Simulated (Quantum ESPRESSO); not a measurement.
```yaml
crystal:
  lattice:
    - [0.00000, 4.94648, 5.09637]
    - [4.94648, 0.00000, 5.09637]
    - [4.94648, 4.94648, 0.00000]
  atoms:
    - { symbol: Rb, position: [0.25000, 0.25000, 0.25000] }
    - { symbol: Rb, position: [0.75000, 0.75000, 0.75000] }
    - { symbol: Ti, position: [0.00000, 0.00000, 0.00000] }
    - { symbol: Cl, position: [0.76796, 0.76796, 0.23204] }
    - { symbol: Cl, position: [0.23204, 0.23204, 0.76796] }
    - { symbol: Cl, position: [0.23784, 0.76216, 0.76216] }
    - { symbol: Cl, position: [0.76216, 0.23784, 0.23784] }
    - { symbol: Cl, position: [0.76216, 0.23784, 0.76216] }
    - { symbol: Cl, position: [0.23784, 0.76216, 0.23784] }
```
The cell was made here from a computed Materials Project entry: strained by +2 % along the cube axis and by -1 % across it, atoms relaxed (PBE without dispersion, pw.x of a modified build of Quantum ESPRESSO, symmetry kept). The parent is Rb2TiCl6 in Fm-3m; whether this form has been observed was not checked. Stability against distortions was not tested. The run has no spin polarisation.

A lattice sum over point charges, one formal value an element (Rb +1, Ti +4, Cl -1), with no Sternheimer factor, costs far less than a self-consistent run. Taken along the main axis of each site's self-consistent tensor, it gives:

| site | V along that axis, point charges (a.u.) |
|---|---|
| Ti (atom 3) | 0.001 |
| Cl1 (atoms 4, 5) | 0.064 |
| Cl2 (atoms 6, 7, 8, 9) | 0.066 |

Q: How do the values of a PBE PAW density (pw.x of Quantum ESPRESSO, JTH datasets) with the all-electron reconstruction of Petrilli and co-workers compare?

A: 
| site | Vzz, PAW (a.u.) | PAW over point charges |
|---|---|---|
| Ti | 0.057 | – |
| Cl1 | 0.764 | 12 |
| Cl2 | 0.738 | 11 |
  Cores are frozen. Against all-electron runs on small test molecules, this scheme's |Vzz| missed by −3 to −9 % on Cl. Ti had no test against all-electron runs.
